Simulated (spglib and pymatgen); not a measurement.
## NiPt: one structure

A powder of NiPt is tetragonal.

Simulated powder pattern, Cu Kα1, λ = 1.54056 Å (kinematic, ideal powder, no thermal factors, no anomalous dispersion; the 18 strongest lines at most, above 1 %, up to 2θ = 90°):

```
2θ (°)  I/Imax (%)
------  ----------
24.86           23
33.03           23
41.78          100
47.40           35
51.00           14
54.26           12
62.11          8.4
69.29           11
72.17           20
74.87          5.2
78.93          4.6
80.45          1.1
84.30           27
89.75           12
```

Assign Miller indices and find the cell.

Centring P, a = b = 2.7099 Å, c = 3.5783 Å, α = β = γ = 90.00°. Lines: 24.86° (001), 33.03° (100), 41.78° (101), 47.40° (110), 51.00° (002), 54.26° (111), 62.11° (102), 69.29° (200), 72.17° (112), 74.87° (201), 78.93° (210), 80.45° (003), 84.30° (211), 89.75° (103). The structure behind the pattern has space group P4/mmm (No. 123); the lines alone need not fix it.

Structure: Materials Project mp-945, relaxed with DFT. Worked out with spglib and pymatgen to 0.01 Å.
